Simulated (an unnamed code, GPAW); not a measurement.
# Geometry or basis: what sets the conductance of butane-1,4-dithiol between two Cu chains, part 2 of 4

Wanted: T(E) of butane-1,4-dithiol between two Cu chains at a relaxed geometry in two programs, beside the unrelaxed structure.

GPAW 26.7.0 and the unnamed code; unnamed-code plane waves; relaxation of the junction with the lead ends held; PAW set soft_1 (the session's first sound run).

So far. Step 2 (Relaxation): The relaxation lowered the energy of the cell by 1.84 eV.

## (3) Plane waves, PBE

Plane waves give the reference curve, free of the bias of atom-centred orbitals.

This step: unnamed-code plane waves; Landauer transmission by layers, zero bias; PAW set soft_1 (unnamed code).

File input.yaml:

```yaml
crystal:
  lattice:
    - [10.983074787, 0.0, 0.0]
    - [0.0, 9.3784094895, 0.0]
    - [0.0, 0.0, 34.2073109798]
  atoms:
    - { symbol: Cu, position: [0.5, 0.5, 0.0336185443] }
    - { symbol: Cu, position: [0.5, 0.5, 0.1008556329] }
    - { symbol: Cu, position: [0.5, 0.5, 0.1680927216] }
    - { symbol: Cu, position: [0.5, 0.5, 0.2353298102] }
    - { symbol: Cu, position: [0.3875515271, 0.4459568206, 0.290309591] }
    - { symbol: Cu, position: [0.5042294979, 0.4726490901, 0.3463448034] }
    - { symbol: S, position: [0.5414126297, 0.3970824929, 0.4034645826] }
    - { symbol: H, position: [0.527502884, 0.622229744, 0.4388286172] }
    - { symbol: C, position: [0.4869395879, 0.5161730742, 0.4427600146] }
    - { symbol: H, position: [0.6208773071, 0.4396461728, 0.4841393758] }
    - { symbol: H, position: [0.3876580702, 0.5269182565, 0.4401082064] }
    - { symbol: C, position: [0.521343606, 0.4531835493, 0.4827809632] }
    - { symbol: H, position: [0.4818500587, 0.3456271733, 0.485292484] }
    - { symbol: H, position: [0.5180281716, 0.6538936899, 0.5147856452] }
    - { symbol: C, position: [0.4785395172, 0.5463350525, 0.5173009758] }
    - { symbol: H, position: [0.6122258641, 0.4725366644, 0.5599665311] }
    - { symbol: H, position: [0.379005572, 0.5598670355, 0.5159433903] }
    - { symbol: C, position: [0.5129474749, 0.4833562695, 0.5573223272] }
    - { symbol: H, position: [0.4723213274, 0.377338472, 0.5612712347] }
    - { symbol: S, position: [0.4585689695, 0.6026034165, 0.5965958246] }
    - { symbol: Cu, position: [0.4960281404, 0.5266067449, 0.6536514754] }
    - { symbol: Cu, position: [0.6126311599, 0.5534838855, 0.7096973548] }
    - { symbol: Cu, position: [0.5, 0.5, 0.7646701898] }
    - { symbol: Cu, position: [0.5, 0.5, 0.8319072784] }
    - { symbol: Cu, position: [0.5, 0.5, 0.8991443671] }
    - { symbol: Cu, position: [0.5, 0.5, 0.9663814557] }
kpoints:
  mp_grid: { grid: [1, 1, 3] }
hamiltonian:
  xc: pbe
  pseudopotentials: { kind: paw, paw: { folder: soft_1 } }
scf:
  occupations: { method: fermi_dirac, width: 0.1 }
output:
  transmission:
    leads: [[0, 1]]
    e_range: [-2, 2]
    de: 0.025
    kmesh: [1, 1]
    reduced_basis: true
  write_potential: true
  write_density: true
  volumetric_format: npy
```

Started as:

```console
dft run input.yaml --threads 4 --pin off --max-ram 8192MiB --backend cpu --events-out ev --progress --plain --runs-dir out
```

Numbers of over 12 decimals in the logs are rounded to 6 here.

Output:

```text
[...]
Crystal: 26 atoms, lattice volume = 3523.482 Å³
Basis set: ecut = 420 eV, 68869 PW (Γ)
Bands: 159, of which v1, the nominal top of the filled ones, is band 132 counted from 1 (131 counted from 0)
Symmetry: 1 space group operations
[...]
k-points: 2 of 3 (time reversal used)
[...]
SCF iter   1: F=—  HF=-82427.993117 eV  |F-HF|=—  |Δ(HF+E_count)|=         —  Δρ=4.11e-2  dr2=5.51e1  ethr=3.10e-3  ⟨swp⟩=10.0  Hψ=1546  notcnv=0  defer=4
[...]
SCF iter  17: F=-82416.323069 eV  HF=-82416.323068 eV  |F-HF|=2.62e-7  |Δ(HF+E_count)|=   1.03e-6  Δρ=1.16e-6  dr2=5.59e-8  ethr=3.79e-11  ⟨swp⟩=19.5  Hψ=1408  notcnv=0
SCF 1 converged in 17 iterations: F = -82416.323069 eV  dr2 = 5.59e-8
[...]
transmission: 43 of 258 steps passed
transmission: 86 of 258 steps passed
[...]
transmission: 258 of 258 steps passed
WARN: The output density's exchange-correlation potential varies sharply where the density is thin. Do not read a vacuum level from v_tot or v_xc, or from such a field of the output density. On a cell that repeats whose density bears no net charge and no dipole along the vacuum's axis use v_es (v_loc + v_h of the components); under efield.dipole_correction with no amplitude use v_es + v_field, which holds any externa [...]
SCF converged after 17 iterations
Free energy (F): -82416.323069 eV
[...]
Internal energy: -82415.807878 eV  (E = F + TS)
E sigma→0 (E₀):  -82416.065473 eV
Entropy (-TS):   -0.515190 eV (-19.815 meV/atom)
Fermi energy:    -3.939221 eV
[...]
--- Band table (eV) ---
  k-point 0: bands = [... 128 lower, -4.1935, -4.1848, -4.1776, -4.1314, -3.9439, -3.3912, -2.5724, -1.6593, ... 23 higher]
  k-point 1: bands = [... 128 lower, -4.1945, -4.1845, -4.1776, -4.1328, -3.9266, -3.4083, -2.5590, -1.6888, ... 23 higher]
--- Transmission ---
  basis      : 911 plane waves across, 43 finite elements along
  points     : 1, standing for a mesh of 1 x 1
  filling    : by the input's occupations and mesh, since the crystals that have channels conduct as metals do. If one of these is a semiconductor, that mesh has misplaced its level
  energies   : 161 from -2.000000 to 2.000000 eV about the Fermi level, 0.025000 eV apart; the leads are filled to 0.000000 eV, and channels, transmission and decay are at 0.000000 eV
  crystal 0  : Cu1, at the sites [0, 1], period 2.3000 Å, over 18.40 Å; its Hamiltonian steps by up to 19.1 meV
    offset         : up to 0.0000 Å between an atom of the period and one for which it stands
    filled         : 142.5 meV over the level at which it is neutral
    channels       : 1.000000e0 a spin
    conductance    : 7.5352e13 S/m² at 300 K; may be off by some 0.0 % by where its bands' edges are placed, 35.8 % from the distance to neutral
  junction   : crystal 0 to crystal 0, 0.70 to 32.61 Å
    transmission   : 1.006803e-2 a spin
    error estimate : 2.379167e-7 a spin from the reduction of the transverse basis, at the most 9.215938e-4 at -1.700000 eV
    conductance    : 7.4794e11 S/m² at 300 K (7.4792e11 on every other energy)
    error estimate : 0.0 % from the energy spacing and 0.0 % from band edges of the leads and from resonances (wavevectors taken as independent; lower de), 0.0 % from the reduction of the transverse basis, 7.9 % from the steps of its leads' Hamiltonians or their offsets (lay more layers), 23.1 % from the distance to neutral
    resistance     : 1.3237e0 Ω µm² beyond half of each lead's own
```

It took 5.3 min on 4 threads of Arm Neoverse V1, shared host; peak memory 4.7 GiB; 11 min of CPU time.

This step gave:

```yaml
free_energy: -82416.3231 eV
lead_level: 0 eV from the Fermi level
transmission_at_the_fermi_level_one_spin: 0.01007
open_channels_of_the_lead_at_the_fermi_level_one_spin: 1
step_of_the_potential_along_the_lead: 19.1 meV
offset_of_the_lead: 0 Å
filling_of_the_lead_less_its_bulk_value_in_size: 142.5 meV
conductance: 0.009943 G₀
```

One spin. The transmission, zone mean by energy, zero at the Fermi level:

| energy (eV) | transmission, zone mean |
| --- | --- |
| -2.000 | 1.7e-5 |
| -1.800 | 4.2e-5 |
| -1.700 | 1.00 |
| -1.600 | 0.0137 |
| -1.400 | 0.173 |
| -1.350 | 0.980 |
| -1.200 | 0.0193 |
| -1.000 | 0.0195 |
| -0.975 | 0.205 |
| -0.800 | 0.130 |
| -0.600 | 0.0316 |
| -0.400 | 0.00671 |
| -0.200 | 2.1e-4 |
| 0.000 | 0.0101 |
| 0.200 | 0.00603 |
| 0.400 | 0.00363 |
| 0.600 | 0.00233 |
| 0.800 | 0.00161 |
| 1.000 | 0.00121 |
| 1.200 | 9.8e-4 |
| 1.400 | 8.6e-4 |
| 1.600 | 8.2e-4 |
| 1.800 | 9.0e-4 |
| 2.000 | 0.00132 |

One spin. Open channels, zone mean against energy, zero at the Fermi level:

```
energy (eV)  open channels, zone mean
     -2.000                         1
     -1.800                         3
     -1.600                         3
     -1.400                         3
     -1.200                         3
     -1.000                         4
     -0.800                         6
     -0.600                         6
     -0.400                         4
     -0.200                         3
      0.000                         1
      0.200                         1
      0.400                         1
      0.600                         1
      0.800                         1
      1.000                         1
      1.200                         1
      1.400                         1
      1.600                         1
      1.800                         1
      2.000                         1
```

Crystal 0, spin -, k parallel (0, 0); distinct values, listed up to 1.5 1/Å. Im kz of the slowest decaying states against energy, zero at the Fermi level:

```
energy (eV)  decay 1 (Å⁻¹)  decay 2 (Å⁻¹)  decay 3 (Å⁻¹)  decay 4 (Å⁻¹)
    -2.0000          0.334          0.334          0.669           1.11
    -1.7500          0.570           1.01           1.01           1.27
    -1.5000          0.441          0.885          0.886           1.25
    -1.2500          0.241          0.697          0.697           1.22
    -1.0000          0.307          0.307           1.20           1.22
    -0.7500           1.18           1.20           1.21           1.31
    -0.5000          0.394          0.394           1.16           1.18
    -0.2500          0.737          0.737           1.13           1.16
     0.0000          0.219          0.220          0.331          0.919
     0.2500          0.316          0.316          0.467           1.05
     0.5000          0.370          0.371          0.566           1.07
     0.7500          0.401          0.402          0.644           1.03
     1.0000          0.417          0.418          0.709          0.999
     1.2500          0.419          0.421          0.765          0.965
     1.5000          0.410          0.412          0.813          0.929
     1.7500          0.389          0.393          0.855          0.892
     2.0000          0.357          0.362          0.853          0.893
```

Crystal 0, spin -, k parallel (0, 0). Re kz of states that move upwards against energy, zero at the Fermi level:

| energy (eV) | channel 1 (Å⁻¹) | channel 2 (Å⁻¹) | channel 3 (Å⁻¹) | channel 4 (Å⁻¹) | channel 5 (Å⁻¹) | channel 6 (Å⁻¹) |
| --- | --- | --- | --- | --- | --- | --- |
| -2.0000 | 0.572 | - | - | - | - | - |
| -1.7500 | -1.16 | -1.16 | 0.628 | - | - | - |
| -1.5000 | -0.909 | -0.909 | 0.685 | - | - | - |
| -1.2500 | -0.744 | -0.744 | 0.745 | - | - | - |
| -1.0000 | -0.602 | -0.602 | 0.288 | 0.814 | - | - |
| -0.7500 | -0.468 | -0.468 | 0.473 | 0.719 | 0.719 | 0.902 |
| -0.5000 | -0.328 | -0.328 | 0.595 | 1.03 | - | - |
| -0.2500 | -0.141 | -0.141 | 0.682 | 1.31 | - | - |
| 0.0000 | 0.749 | - | - | - | - | - |
| 0.2500 | 0.802 | - | - | - | - | - |
| 0.5000 | 0.847 | - | - | - | - | - |
| 0.7500 | 0.888 | - | - | - | - | - |
| 1.0000 | 0.925 | - | - | - | - | - |
| 1.2500 | 0.960 | - | - | - | - | - |
| 1.5000 | 0.993 | - | - | - | - | - |
| 1.7500 | 1.03 | - | - | - | - | - |
| 2.0000 | 1.06 | - | - | - | - | - |

The electrostatic potential energy of an electron (with the applied field's), less the Fermi level, planar mean oscillates, so the rows of the table below give means over windows of 1 Å about each position, cut where the curve ends. Its first 14 maxima inside the range that stand out by 2 % of the span (Å: eV): 2.3: 4.94, 4.6: 4.91, 6.8: 4.84, 9.0: 4.53, 10.8: 4.55, 12.8: 4.85, 14.5: 4.41, 15.8: 4.60, 17.1: 4.29, 18.4: 4.60, 19.7: 4.41, 21.4: 4.84, 23.4: 4.55, 25.2: 4.53. Its first 14 minima: 1.1: 3.80, 3.4: 3.77, 5.7: 3.75, 8.1: 3.62, 10.0: 3.59, 11.8: 3.67, 13.8: 4.11, 15.1: 3.80, 16.5: 3.72, 17.7: 3.72, 19.1: 3.80, 20.4: 4.11, 22.4: 3.67, 24.2: 3.59.

The electrostatic potential energy of an electron (with the applied field's), less the Fermi level, planar mean by z; means over each step:

| z (Å) | electrostatic potential energy of an electron (with the applied field's), less the Fermi level, planar mean (eV) |
| --- | --- |
| 0 | 4.82 |
| 1 | 4.04 |
| 2 | 4.69 |
| 3 | 4.27 |
| 4 | 4.36 |
| 5 | 4.57 |
| 6 | 4.04 |
| 7 | 4.69 |
| 8 | 3.82 |
| 9 | 4.31 |
| 10 | 3.78 |
| 11 | 4.34 |
| 12 | 3.93 |
| 13 | 4.63 |
| 14 | 4.20 |
| 15 | 4.07 |
| 16 | 4.30 |
| 17 | 4.02 |
| 18 | 4.16 |
| 19 | 4.09 |
| 20 | 4.23 |
| 21 | 4.52 |
| 22 | 4.11 |
| 23 | 4.23 |
| 24 | 3.88 |
| 25 | 4.24 |
| 26 | 3.83 |
| 27 | 4.57 |
| 28 | 4.22 |
| 29 | 4.34 |
| 30 | 4.58 |
| 31 | 4.07 |
| 32 | 4.81 |
| 33 | 4.00 |
| 34 | 4.64 |

The valence density, planar mean oscillates, so the rows of the table below give means over windows of 1 Å about each position, cut where the curve ends. Its first 14 maxima inside the range that stand out by 2 % of the span (Å: e/Å³): 1.1: 0.269, 3.4: 0.267, 5.7: 0.264, 8.0: 0.259, 10.0: 0.266, 11.8: 0.269, 15.0: 0.0560, 16.5: 0.0557, 17.7: 0.0558, 19.2: 0.0560, 22.4: 0.269, 24.2: 0.266, 26.2: 0.259, 28.5: 0.264. Its first 14 minima: 2.3: 0.0103, 4.6: 0.0102, 6.8: 0.0105, 9.0: 0.0162, 10.8: 0.0155, 12.7: 0.0191, 15.8: 0.0300, 17.1: 0.0443, 18.4: 0.0300, 21.5: 0.0192, 23.4: 0.0155, 25.2: 0.0162, 27.4: 0.0105, 29.6: 0.0102.

The valence density, planar mean by z; means over each step:

z (Å), valence density, planar mean (e/Å³) and a bar:
```
        0      0.015 
        1      0.152 #############################
        2      0.027 ###
        3      0.103 ##################
        4      0.079 #############
        5      0.039 #####
        6      0.142 ##########################
        7      0.016 
        8      0.158 ##############################
        9      0.032 ####
       10      0.159 ##############################
       11      0.033 ####
       12      0.153 #############################
       13      0.026 ##
       14      0.039 #####
       15      0.049 #######
       16      0.038 #####
       17      0.050 #######
       18      0.042 ######
       19      0.047 #######
       20      0.040 #####
       21      0.029 ###
       22      0.125 #######################
       23      0.060 #########
       24      0.140 ##########################
       25      0.047 #######
       26      0.154 #############################
       27      0.027 ###
       28      0.101 ##################
       29      0.080 ##############
       30      0.037 #####
       31      0.144 ###########################
       32      0.015 
       33      0.159 ##############################
       34      0.025 ##
```

The largest of the program's own error estimates on the conductance is 23 %. T at the Fermi level is 0.0101 of 1 open channels a spin.

(Continued in part 3 of 4.)

[Logs are printed without paths, hosts, clocks, repeated set-up lines and the standing remarks that a program may print on its own settings, such as how far it seeks lower states.]

[Hosts, paths, dates, database ids (printed as entryN), source tags and the programs' standing remarks are cut or masked in the printed files.]
